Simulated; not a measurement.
## What K3AuS (built on the sites of a database entry of K3AuO) distorts into

Wanted: the energy along a soft mode of K3AuS (built on the sites of a database entry of K3AuO) and the structure at the end.

Calculated with an electronic-structure code; DFT PBEsol, scalar-relativistic, plane waves, PAW.

The structure was built from a prototype and need not be the compound's stable phase.

## Step 1: The structure

It takes space group Pm-3m (No. 221, cubic). The conventional cell has a = 5.912 Å, b = 5.912 Å, c = 5.912 Å, α = 90.00°, β = 90.00°, γ = 90.00°. Nearest to K lie 2 S at 2.96 Å. Au has 12 K at 4.18 Å nearest. Nearest to S lie 6 K at 2.96 Å. Farther neighbours and most contacts between anions are not listed.

Structure file:

```cif
data_structure
_symmetry_space_group_name_H-M 'Pm-3m'
_symmetry_Int_Tables_number 221
_cell_length_a 5.9119
_cell_length_b 5.9119
_cell_length_c 5.9119
_cell_angle_alpha 90.000
_cell_angle_beta 90.000
_cell_angle_gamma 90.000
_cell_volume 206.63
loop_
_atom_site_label
_atom_site_type_symbol
_atom_site_symmetry_multiplicity
_atom_site_Wyckoff_symbol
_atom_site_fract_x
_atom_site_fract_y
_atom_site_fract_z
_atom_site_occupancy
K1 K 3 c 0.50000 0.50000 0.00000 1
Au1 Au 1 a 0.00000 0.00000 0.00000 1
S1 S 1 b 0.50000 0.50000 0.50000 1
```

## Step 2: Response at finite wavevector

The cell comes from relaxations at this level that are not shown. Stability and thermal properties need the whole zone. Linear response on a 2×2×2 q mesh gives force constants as far as a supercell of that size would, and the tensors from the zone-centre run are typed in so that the long-range dipole term is interpolated apart.

File input.yaml:

```yaml
crystal:
  lattice:
    - [5.9119141002, 0.0, 0.0]
    - [0.0, 5.9119141002, 0.0]
    - [0.0, 0.0, 5.9119141002]
  atoms:
    - { symbol: K, position: [0.5, 0.5, 0.0] }
    - { symbol: K, position: [0.0, 0.5, 0.5] }
    - { symbol: K, position: [0.5, 0.0, 0.5] }
    - { symbol: Au, position: [0.0, 0.0, 0.0] }
    - { symbol: S, position: [0.5, 0.5, 0.5] }
kpoints:
  mp_grid: { grid: [4, 4, 4] }
hamiltonian:
  xc: pbesol
scf:
  occupations: { method: fixed }
output:
  eigenvalues: true
phonons:
  method: dfpt
  qmesh: [2, 2, 2]
  temperatures: { t_max: 1000, t_step: 50 }
  qpath:
    path:
      - [[0.0, 0.0, 0.0], [0.0, 0.5, 0.0], [0.5, 0.5, 0.0], [0.0, 0.0, 0.0], [0.5, 0.5, 0.5], [0.0, 0.5, 0.0]]
      - [[0.5, 0.5, 0.5], [0.5, 0.5, 0.0]]
    npoints: 10
  non_analytic_term:
    high_frequency_dielectric_tensor: [[3.47, 0.0, 0.0], [0.0, 3.47, 0.0], [0.0, 0.0, 3.47]]
    born_effective_charges:
      - { species: K, tensor: [[1.1104, 0.0, 0.0], [0.0, 1.1104, 0.0], [0.0, 0.0, 1.1676]] }
      - { species: K, tensor: [[1.1676, 0.0, 0.0], [0.0, 1.1104, 0.0], [0.0, 0.0, 1.1104]] }
      - { species: K, tensor: [[1.1104, 0.0, 0.0], [0.0, 1.1676, 0.0], [0.0, 0.0, 1.1104]] }
      - { species: Au, tensor: [[-1.232, 0.0, 0.0], [0.0, -1.232, 0.0], [0.0, 0.0, -1.232]] }
      - { species: S, tensor: [[-2.1565, 0.0, 0.0], [0.0, -2.1565, 0.0], [0.0, 0.0, -2.1565]] }
    source: "zone-centre run at this cell"
```

Command:

```bash
dft run input.yaml --threads 8 --pin off --max-ram 14336MiB --backend cpu --events-out ev --progress --plain --runs-dir out
```

Numbers of over 12 decimals in the logs are rounded to 6 here.

What it wrote:

```text
Engine: dft, aarch64-unknown-linux-gnu
Pseudopotentials: kind: paw
Pseudopotential: K, paw, valence charge 9, recommended cutoff 420 eV (normal), K.paw
Pseudopotential: Au, paw, valence charge 19, recommended cutoff 420 eV (normal), Au.paw
Pseudopotential: S, paw, valence charge 6, recommended cutoff 420 eV (normal), S.paw
Functional definition: PBEsol
  exchange = pbesol_x
  correlation = pbesol_c
Crystal: 5 atoms, lattice volume = 206.626 Å³
Basis set: ecut = 420 eV, 3959 PW (Γ), exchange–correlation on 80×80×80 points (8 copies of the dense FFT grid, shifted against one another)
Bands: 32, of which v1, the nominal top of the filled ones, is band 26 counted from 1 (25 counted from 0)
Symmetry: 48 space group operations
k-points: 10 of 64
Non-local potential: K, projectors of the file, l = 0: 3, l = 1: 2, l = 2: 2
Non-local potential: Au, projectors of the file, l = 0: 3, l = 1: 2, l = 2: 2, l = 3: 1
Non-local potential: S, projectors of the file, l = 0: 2, l = 1: 2, l = 2: 2
PAW form: soft (Blöchl's): semilocal exchange-correlation on the pseudo side does not see the compensation charge
PAW frozen core: K, regenerated for the run's functional, and the local potential with it (the file was generated under x = pbe(κ = 0.804, μ = 0.219515), c = pbe(β = 0.066725))
PAW frozen core: Au, regenerated for the run's functional, and the local potential with it (the file was generated under x = pbe(κ = 0.804, μ = 0.219515), c = pbe(β = 0.066725))
PAW frozen core: S, regenerated for the run's functional, and the local potential with it (the file was generated under x = pbe(κ = 0.804, μ = 0.219515), c = pbe(β = 0.066725))
PAW one-centre angular grid: K, 110 points (default); XC on 64 Gauss nodes
PAW one-centre angular grid: Au, 590 points (default); XC on 64 Gauss nodes
PAW one-centre angular grid: S, 110 points (default); XC on 64 Gauss nodes
Initial density: superposition of atomic densities (neutral atoms: chi_scale 0, normalization atom), corrected by the library's trained network
Initial wavefunctions: pseudopotential atomic-orbital guess
Functional: x = pbesol(κ = 0.804, μ = 0.123457), c = pbesol(β = 0.046)
SCF iter   1: F=—  HF=-18442.796872 eV  |F-HF|=—  |Δ(HF+E_count)|=         —  Δρ=2.04e-3  dr2=1.19e-2  ethr=1.77e-3  ⟨swp⟩=5.1  Hψ=1084  notcnv=0  defer=31
preconditioner: auto → Resta (q_TF=auto, 2.168 Å⁻¹)  ε∞=3.0  [insulator: Δε(μ)=1.587 eV  Ē_g=11.289 eV  n_scr=32 (ndim 8)  ℏωp=15.9 eV  f_vac=0.185  ε∞_Penn≈3.0]
SCF iter   2: F=—  HF=-18442.796645 eV  |F-HF|=—  |Δ(HF+E_count)|=   2.27e-4  Δρ=8.68e-4  dr2=1.75e-3  ethr=2.29e-5  ⟨swp⟩=2.2  Hψ=535  notcnv=0  defer=35
SCF iter   3: F=—  HF=-18442.797019 eV  |F-HF|=—  |Δ(HF+E_count)|=   3.73e-4  Δρ=3.40e-4  dr2=2.59e-4  ethr=3.36e-6  ⟨swp⟩=2.0  Hψ=514  notcnv=0  defer=35
SCF iter   4: F=—  HF=-18442.797185 eV  |F-HF|=—  |Δ(HF+E_count)|=   1.67e-4  Δρ=1.19e-4  dr2=6.08e-5  ethr=4.99e-7  ⟨swp⟩=2.0  Hψ=420  notcnv=0  defer=35
SCF iter   5: F=—  HF=-18442.797225 eV  |F-HF|=—  |Δ(HF+E_count)|=   3.94e-5  Δρ=4.32e-5  dr2=3.94e-6  ethr=1.17e-7  ⟨swp⟩=2.0  Hψ=395  notcnv=0  defer=22
SCF iter   6: F=—  HF=-18442.797226 eV  |F-HF|=—  |Δ(HF+E_count)|=   1.18e-6  Δρ=1.22e-5  dr2=4.12e-7  ethr=7.58e-9  ⟨swp⟩=2.0  Hψ=407  notcnv=0  defer=18
SCF iter   7: F=—  HF=-18442.797227 eV  |F-HF|=—  |Δ(HF+E_count)|=   1.19e-6  Δρ=2.65e-6  dr2=2.33e-8  ethr=7.93e-10  ⟨swp⟩=2.1  Hψ=487  notcnv=0  defer=18
SCF iter   8: F=—  HF=-18442.797227 eV  |F-HF|=—  |Δ(HF+E_count)|=   9.36e-8  Δρ=5.29e-7  dr2=6.33e-10  ethr=4.47e-11  ⟨swp⟩=2.0  Hψ=490  notcnv=0  defer=18
SCF iter   9: F=—  HF=-18442.797227 eV  |F-HF|=—  |Δ(HF+E_count)|=  8.69e-10  Δρ=1.40e-7  dr2=5.25e-11  ethr=1.22e-12  ⟨swp⟩=2.6  Hψ=544  notcnv=0  defer=18
SCF iter  10: F=-18442.797227 eV  HF=-18442.797227 eV  |F-HF|=3.64e-12  |Δ(HF+E_count)|=  7.28e-12  Δρ=1.61e-8  dr2=4.44e-13  ethr=1.00e-12  ⟨swp⟩=12.0  Hψ=1866  notcnv=0
SCF 1 converged in 10 iterations: F = -18442.797227 eV  dr2 = 4.44e-13
  greatest PAW one-centre occupation: 1.001 electrons in one spin orbital (limit 2), on the Au atom at site 3 (counted from 0), in its partial waves of l = 0
NSCF: frozen V_eff on 10 k-points
NSCF: frozen V_eff on 27 k-points
DFPT response loops at q = (0, 0, 0) (fractional): preconditioner auto → none (the input reference at scf.mixing.eps_inf says where Resta's filter doesn't serve); β = 0.50; Broyden in place of MSR1
NSCF: frozen V_eff on 54 k-points
DFPT response loops at q = (0, 0, -0.5) (fractional): mixed as the last ones told, above
NSCF: frozen V_eff on 54 k-points
DFPT response loops at q = (0, -0.5, -0.5) (fractional): mixed as the last ones told, above
NSCF: frozen V_eff on 54 k-points
DFPT response loops at q = (-0.5, -0.5, -0.5) (fractional): mixed as the last ones told, above
SCF converged after 10 iterations
Free energy (F): -18442.797227 eV
Harris-Foulkes:  -18442.797227 eV  (|F-HF|=3.64e-12)
Internal energy: -18442.797227 eV  (E = F + TS)
E sigma→0 (E₀):  -18442.797227 eV
Fermi energy:    2.470841 eV
--- Per-component energies (eV) ---
  E_band       = -853.135658
  E_kinetic    = 1477.012049
  E_local      = -5562.110441  (includes V_loc(G=0)·N_el)
  E_nonlocal   = 146.815018
  E_hartree    = 2198.345141
  E_xc         = -722.245103
  E_vxc        = -851.525254  (∫ρ·V_xc dr)
  E_paw        = -12436.677945  (= ΣΔE_a)
  E_vpaw       = -460.018667  (= ΣTr[D̂ρ^β])
  E_aug_tail   = 0.001362  (compensation charges beyond the density's cutoff)
  E_ewald      = -3544.632393
  E_core_change = 0.695084  (= ΣΔE_core)
  E_smearing   = -0.000000  (= −TS)
  E_closure    = 0.000000  (closes the sum)
  Σ components = -18442.797227   (vs F -18442.797227, Δ=0.00e0)
--- Band table (eV; the first three rows and the last of 10) ---
  k-point 0: bands = [... 22 lower, 0.8773, 2.4708, 2.4708, 2.4708, 6.6722, 6.6722, 6.6722, 6.7983, ... 2 higher]
  k-point 1: bands = [... 22 lower, 0.9363, 2.2063, 2.4534, 2.4534, 4.9440, 6.2972, 6.2972, 7.0950, ... 2 higher]
  k-point 2: bands = [... 22 lower, 1.0366, 2.0640, 2.4363, 2.4363, 4.1322, 6.0948, 6.0948, 7.6017, ... 2 higher]
  k-point 9: bands = [... 22 lower, 1.4602, 1.6883, 1.6883, 1.6883, 5.1873, 5.1873, 5.1873, 7.6499, ... 2 higher]
--- Phonons (Γ-DFPT): 4 representative perturbations + reference (Σ response iterations 13) ---
  ASR residual: 9.556e-5 → 0.000e0 eV/Å²; symmetrization residual: 5.169e-6 eV/Å²
  ASR residual per site (eV/Å²): 8.64e-6 8.64e-6 8.64e-6 4.76e-6 9.56e-5
  Γ frequencies (cm⁻¹): -33.87 -33.87 -33.87 -21.29 -21.29 -21.29 0.00 0.00 0.00 78.97 78.97 78.97 239.43 239.43 239.43
--- Phonons (arbitrary-q DFPT): 4 irreducible q on the 2×2×2 mesh ---
  q = [0.0000, 0.0000, 0.0000] (star 1, of the zone-centre solve; hermiticity 2.33e-6, symmetrization 2.46e-12): -33.87 -33.87 -33.87 -21.29 -21.29 -21.29 -0.00 0.00 0.00 78.97 78.97 78.97 239.43 239.43 239.43
  q = [0.0000, 0.0000, -0.5000] (star 3, 9 solved perturbations in 216 linear systems a pass and spin channel, the states on 27 of 64 k-point pairs; hermiticity 2.74e-6, symmetrization 3.75e-7): -28.61 -28.61 -21.74 -21.74 15.61 21.87 29.87 29.87 70.27 76.45 76.45 186.92 212.86 239.59 239.59
  q = [0.0000, -0.5000, -0.5000] (star 3, 9 solved perturbations in 216 linear systems a pass and spin channel, the states on 27 of 64 k-point pairs; hermiticity 3.92e-6, symmetrization 5.91e-7): -52.83 -35.56 -35.56 -11.86 23.34 23.34 42.58 42.58 68.52 90.36 168.95 199.91 199.91 200.51 239.69
  q = [-0.5000, -0.5000, -0.5000] (star 1, 4 solved perturbations in 81 linear systems a pass and spin channel, the states on 27 of 64 k-point pairs; hermiticity 1.58e-6, symmetrization 6.76e-7): -53.27 -53.27 -53.27 -29.81 -29.81 -29.81 68.35 68.35 68.35 168.80 168.80 201.92 201.92 201.92 206.92
  sum rule: each row above includes the acoustic sum rule's correction from the zone centre's row sums; it moved no ω² by more than (0.90 cm⁻¹)²
  mesh force constants: q→R imaginary residual 3.43e-18; ASR residual 9.556e-5 → 0.000e0 eV/Å²; symmetrization residual 2.665e-15 eV/Å²
  interpolated dispersion: 63 rows × 15 modes
  density of states and harmonic sums: on the 12×12×12 q-mesh, interpolated from the force constants of a 2×2×2 supercell (with the dipole–dipole term of supplied tensors)
  largest difference from the sums on the solved wave vectors: F 1.19e-1 eV, S 1.43e-4 and C_V 3.67e-5 eV/K
  zero-point energy: 0.077102 eV/cell   skipped modes (ω ≤ 0): 434, of them read as no rigid motion or as one in doubt: 431 (5.154e0 modes/cell left out, lowest -53.27 cm⁻¹)   left out of the sums: 3.44e-1 of the cell's modes: C_V's classical limit lies that fraction below 3 k_B per atom; for a crystal, a wire or a layer, F and S can be off by more, and a phonons.interpolated_qmesh denser along its periods is the remedy for the sampling
```

Run time: 1.8 min. Hardware: 8 threads of Arm Neoverse N1, shared host; peak memory 1.2 GiB.

In the SCF lines HF is the Harris–Foulkes energy and dr2 the Hartree energy of the density residual, in eV; the loop may stop once dr2 is under the threshold and the program's other checks hold. Hψ counts applications of the Hamiltonian.

Numbers from this step:

* gap on the k-mesh: 1.661 eV
* volume per atom: 41.33 Å³
* sum-rule residual before enforcement: 9.56e-5 eV/Å²
* lowest frequency on the path: -53.27 cm⁻¹
* point group: m-3m
* highest frequency on the path or at a solved wavevector: 262.3 cm⁻¹
* highest optical mode at the zone centre (no LO-TO term): 239.4 cm⁻¹
* lowest optical zone-centre mode: -33.87 cm⁻¹
* lowest mode on the q mesh (acoustic modes at Γ apart): -53.27 cm⁻¹

Frequencies (cm⁻¹) solved at each irreducible wavevector; negative means imaginary. Frequencies by wavevector, by row:

```csv
q in reciprocal lattice units,star,mode 1,mode 2,mode 3,mode 4,mode 13,mode 14,mode 15
0 0 0,1,-33.9,-33.9,-33.9,-21.3,239.4,239.4,239.4
0 0 -0.5,3,-28.6,-28.6,-21.7,-21.7,212.9,239.6,239.6
0 -0.5 -0.5,3,-52.8,-35.6,-35.6,-11.9,199.9,200.5,239.7
-0.5 -0.5 -0.5,1,-53.3,-53.3,-53.3,-29.8,201.9,201.9,206.9
```

Interpolated from a 2×2×2 q mesh, with the LO-TO term (at Γ the limit along the path; where Γ stands inside the path, tables give the limit on arrival). The phonon branches at the labelled points (cm⁻¹):

```csv
point,branch 1,branch 2,branch 3,branch 4,branch 12,branch 13,branch 14,branch 15
Γ,-34,-34,-21,-21,100,239,239,262
halfway,-32,-32,-19,-19,132,240,240,248
X,-29,-29,-22,-22,187,213,240,240
halfway,-46,-28,-26,-23,184,206,233,240
M,-53,-36,-36,-12,200,200,200,240
halfway,-42,-29,-28,-17,134,225,240,246
Γ,-34,-34,-21,-21,100,239,239,262
halfway,-41,-38,-38,-21,135,226,226,246
R,-53,-53,-53,-30,202,202,202,207
halfway,-47,-43,-36,-26,183,203,226,237
X,-29,-29,-22,-22,187,213,240,240
jump to R,-53,-53,-53,-30,202,202,202,207
halfway,-53,-44,-44,-27,196,201,201,232
M,-53,-36,-36,-12,200,200,200,240
```

Symmetry leaves 4 wavevectors to solve. The lowest mode among them, the acoustic zeros apart, lies at q = (-0.5, -0.5, -0.5) and is imaginary, 53.3i cm⁻¹, so the energy falls along it.

## Step 3: The mode frozen in, largest atomic shift 0 Å

The mode followed lies at q = (0, -0.5, -0.5) with frequency 52.8i cm⁻¹, one of the unstable modes though not the softest. At small amplitude the distorted cell has space group no. 127 by a symmetry search on the positions. The undistorted cell that holds it gives the zero of energy on the same k mesh.

System of this step: K3AuS (built on the sites of a database entry of K3AuO). Symmetry: Pm-3m, No. 221, cubic system. The conventional cell has a = 5.912 Å, b = 5.912 Å, c = 5.912 Å, α = 90.00°, β = 90.00°, γ = 90.00°. Nearest to K lie 2 S at 2.96 Å. Nearest to Au lie 12 K at 4.18 Å. Nearest to S lie 6 K at 2.96 Å. Farther neighbours and most contacts between anions are not listed.

File input.yaml:

```yaml
crystal:
  lattice:
    - [-5.9119141002, 0.0, 0.0]
    - [0.0, -5.9119141002, -5.9119141002]
    - [0.0, -5.9119141002, 5.9119141002]
  atoms:
    - { symbol: K, position: [0.5, 0.25, 0.25] }
    - { symbol: K, position: [0.5, 0.75, 0.75] }
    - { symbol: K, position: [0.0, 0.0, 0.5] }
    - { symbol: K, position: [0.0, 0.5, 0.0] }
    - { symbol: K, position: [0.5, 0.25, 0.75] }
    - { symbol: K, position: [0.5, 0.75, 0.25] }
    - { symbol: Au, position: [0.0, 0.5, 0.5] }
    - { symbol: Au, position: [0.0, 0.0, 0.0] }
    - { symbol: S, position: [0.5, 0.0, 0.5] }
    - { symbol: S, position: [0.5, 0.5, 0.0] }
kpoints:
  mp_grid: { grid: [4, 4, 4] }
hamiltonian:
  xc: pbesol
scf:
  occupations: { method: gaussian, width: 0.02 }
output:
  forces: true
  stress: true
  eigenvalues: true
```

What it wrote:

```text
[...]
Crystal: 10 atoms, lattice volume = 413.251 Å³
Basis set: ecut = 420 eV, 8035 PW (Γ), exchange–correlation on 80×120×120 points (8 copies of the dense FFT grid, shifted against one another)
Bands: 63, of which v1, the nominal top of the filled ones, is band 52 counted from 1 (51 counted from 0)
Symmetry: 32 space group operations
[...]
k-points: 18 of 64
[...]
k-point 0: bands = [... 48 lower, 2.3583, 2.4698, 2.4698, 2.4699, 4.9696, 4.9696, 6.2872, 6.6722, ... 5 higher]
  k-point 1: bands = [... 48 lower, 2.3368, 2.3795, 2.4107, 2.4587, 4.8443, 5.0851, 5.6241, 5.9806, ... 5 higher]
  k-point 2: bands = [... 48 lower, 2.2194, 2.2194, 2.4241, 2.4241, 4.9380, 4.9380, 5.4264, 5.4264, ... 5 higher]
  k-point 17: bands = [... 48 lower, 1.6484, 1.6484, 2.3582, 2.3582, 4.9696, 4.9696, 4.9697, 4.9697, ... 5 higher]
[key lines of the parts left out:]
SCF converged after 7 iterations
Free energy (F): -36885.595562 eV
Fermi energy:    3.301056 eV
P = ⅓ Tr σ = 0.0074 GPa (0.074 kbar)
```

The job ended after 6.4 s (8 threads; peak memory 1.5 GiB; 46 s of CPU time).

This step gave:

```
pressure                         : 0.007372 GPa
gap on the k-mesh                : 1.662 eV
energy from the undistorted cell : 0 meV/atom
```

At this level the gap is 1.66 eV on the k-mesh of the self-consistent run, which can miss the band edges.

## Step 4: The mode frozen in, largest atomic shift 0.6 Å

The atoms are moved along the unstable eigenvector, the largest shift by 0.6 Å, with the cell fixed.

input.yaml, the sections that differ from step 3:

```yaml
crystal:
  lattice:
    - [-5.9119141002, 0.0, 0.0]
    - [0.0, -5.9119141002, -5.9119141002]
    - [0.0, -5.9119141002, 5.9119141002]
  atoms:
    - { symbol: K, position: [0.5, 0.1992550137, 0.1992550137] }
    - { symbol: K, position: [0.5, 0.8007449863, 0.8007449863] }
    - { symbol: K, position: [0.0, 0.0, 0.5] }
    - { symbol: K, position: [0.0, 0.5, 0.0] }
    - { symbol: K, position: [0.5, 0.3007449863, 0.6992550137] }
    - { symbol: K, position: [0.5, 0.6992550137, 0.3007449863] }
    - { symbol: Au, position: [0.0, 0.5, 0.5] }
    - { symbol: Au, position: [0.0, 0.0, 0.0] }
    - { symbol: S, position: [0.5, 0.0, 0.5] }
    - { symbol: S, position: [0.5, 0.5, 0.0] }
# kpoints, hamiltonian, scf, output: as in step 3
```

What it wrote:

```text
[...]
Crystal: 10 atoms, lattice volume = 413.251 Å³
Basis set: ecut = 420 eV, 8035 PW (Γ), exchange–correlation on 80×120×120 points (8 copies of the dense FFT grid, shifted against one another)
Bands: 63, of which v1, the nominal top of the filled ones, is band 52 counted from 1 (51 counted from 0)
Symmetry: 16 space group operations
[...]
k-points: 18 of 64
[...]
k-point 0: bands = [... 48 lower, 2.4175, 2.4175, 2.4468, 2.5226, 5.0082, 5.0082, 6.2030, 6.4996, ... 5 higher]
  k-point 1: bands = [... 48 lower, 2.3239, 2.3809, 2.4623, 2.5161, 4.8650, 5.0986, 5.5847, 5.9050, ... 5 higher]
  k-point 2: bands = [... 48 lower, 2.2476, 2.2476, 2.4937, 2.4937, 4.9287, 4.9287, 5.3934, 5.3934, ... 5 higher]
  k-point 17: bands = [... 48 lower, 1.7149, 1.7149, 2.3429, 2.3429, 4.9709, 4.9709, 4.9833, 4.9833, ... 5 higher]
[key lines of the parts left out:]
SCF converged after 7 iterations
Free energy (F): -36885.810706 eV
Fermi energy:    3.315490 eV
P = ⅓ Tr σ = -0.3306 GPa (-3.306 kbar)
```

Elapsed: 6.4 s, on 8 threads; peak memory 1.5 GiB; 48 s of CPU time.

This step gave:

| Quantity | Value |
| --- | --- |
| pressure | -0.3306 GPa |
| gap on the k-mesh | 1.586 eV |
| energy from the undistorted cell | -21.51 meV/atom |

The energy, extrapolated to zero smearing, is -21.51 meV/atom against the undistorted cell.

The run ends at a pressure of -0.33 GPa, with forces up to 0.12 eV/Å.

## Step 5: Energy along the mode, all amplitudes (two of the runs are shown above)

An imaginary frequency means negative curvature, so the energy should fall and then rise again as anharmonic terms take over.

Numbers from this step:

| Quantity | Value |
| --- | --- |
| depth at the lowest point sampled | 21.51 meV/atom |
| largest atomic shift at that point | 0.6 Å |

Table of energy from the parent by largest atomic shift:

```csv
largest atomic shift (Å),energy from the parent (meV/atom)
0.000,0
0.040,-0.128
0.080,-0.51
0.140,-1.55
0.220,-3.74
0.320,-7.59
0.450,-13.9
0.600,-21.5
```

Displacement at unit largest shift by atom:

```csv
atom,x (Å),y (Å),z (Å),size
K1,0.00,1.00,0.00,1.00
K2,0.00,-1.00,0.00,1.00
K3,0.00,0.00,0.00,0.00
K4,0.00,0.00,0.00,0.00
K5,0.00,0.00,-1.00,1.00
K6,0.00,0.00,1.00,1.00
Au7,0.00,0.00,0.00,0.00
Au8,0.00,0.00,0.00,0.00
S9,0.00,0.00,0.00,0.00
S10,0.00,0.00,0.00,0.00
```

The lowest of the steps tried is the last one, at 0.6 Å, 21.5 meV/atom below the parent; the bottom of the well need not coincide with a step.

(Continued in part 2 of 2.)

[Logs are printed without paths, hosts, clocks, repeated set-up lines and the standing remarks that a program may print on its own settings, such as how far it seeks lower states.]

[Hosts, paths, dates, database ids (printed as entryN), source tags and the programs' standing remarks are cut or masked in the printed files.]
